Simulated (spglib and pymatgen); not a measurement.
**PbSeO$_{3}$ in P2₁/m**

Space group P2₁/m (No. 11); a = 4.5439 Å, b = 5.5366 Å, c = 6.5904 Å, α = γ = 90.00°, β = 106.66°

```tsv
atom	site	symmetry	x	y	z
Pb	2e	m	0.6345	0.2500	0.3019
Se	2e	m	0.0870	0.7500	0.1585
O	4f	1	0.2022	0.5141	0.3329
O	2e	m	0.2989	0.2500	0.8823
```

Problem. Describe the stacking of atomic layers parallel to (100) and the surface mesh of an ideal cut.

Solution. Surface mesh 5.537 Å × 6.590 Å, angle 90.0°, area 36.49 Å². The stacking repeats (up to a lateral shift) every 4.353 Å. Layers (atoms within 0.1 Å grouped), per mesh:

| layer | height (Å) | atoms | gap to next (Å) |
|---|---|---|---|
| 1 | 0.00 | Pb | 0.29 |
| 2 | 0.29 | O | 0.42 |
| 3 | 0.71 | O2 | 0.50 |
| 4 | 1.21 | Se | 0.76 |
| 5 | 1.97 | Se | 0.50 |
| 6 | 2.47 | O2 | 0.42 |
| 7 | 2.89 | O | 0.29 |
| 8 | 3.18 | Pb | 1.17 |

Coordinates from mp-20716 of the Materials Project (computed, not measured). Analysis: spglib and pymatgen, 0.01 Å.
